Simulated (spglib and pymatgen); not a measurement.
# Dy5BiPt2: a form to analyse

```cif
data_Bi4Dy20Pt8
_chemical_formula_sum 'Dy20 Bi4 Pt8'
_space_group_name_H-M_alt 'I4/mcm'
_space_group_IT_number 140
_space_group_name_Hall '-I 4 2c'
_cell_length_a 7.80100
_cell_length_b 7.80100
_cell_length_c 13.63784
_cell_angle_alpha 90.000
_cell_angle_beta 90.000
_cell_angle_gamma 90.000
loop_
_atom_site_label
_atom_site_type_symbol
_atom_site_symmetry_multiplicity
_atom_site_Wyckoff_symbol
_atom_site_fract_x
_atom_site_fract_y
_atom_site_fract_z
_atom_site_occupancy
Dy1 Dy 4 c 0.00000 0.00000 0.00000 1
Dy2 Dy 16 l 0.34471 0.15529 0.13561 1
Bi1 Bi 4 a 0.00000 0.00000 0.25000 1
Pt1 Pt 8 h 0.13970 0.36030 0.00000 1
```

Compute the powder pattern for Fe Kα radiation (λ = 1.93735 Å).

Simulated powder pattern, Fe Kα, λ = 1.93735 Å (kinematic, ideal powder, no thermal factors, no anomalous dispersion; the 30 strongest lines at most, above 1 %, up to 2θ = 90°):

```csv
2θ (°),I/Imax (%),hkl
16.33,15,(002)
26.11,9.5,(112)
39.02,19,(114)
40.97,100,(213)
41.12,11,(220)
44.34,22,(204)
46.24,63,(310)
50.45,5.0,(006)
53.59,25,(215)
53.71,4.1,(224)
54.89,3.6,(116)
57.98,4.6,(314)
59.45,6.1,(323)
59.56,3.8,(400)
62.21,3.8,(402)
63.58,4.4,(330)
67.36,8.6,(413)
67.47,9.2,(420)
69.25,10,(008)
69.70,2.7,(325)
69.81,4.7,(404)
70.83,4.1,(316)
73.53,8.7,(334)
81.76,5.4,(406)
83.83,3.1,(228)
85.32,4.9,(336)
87.37,21,(318)
87.89,6.9,(514)
89.15,19,(523)
89.24,7.2,(440)
```

Coordinates from mp-1212863 of the Materials Project (computed, not measured). By spglib and pymatgen, symprec 0.01 Å.
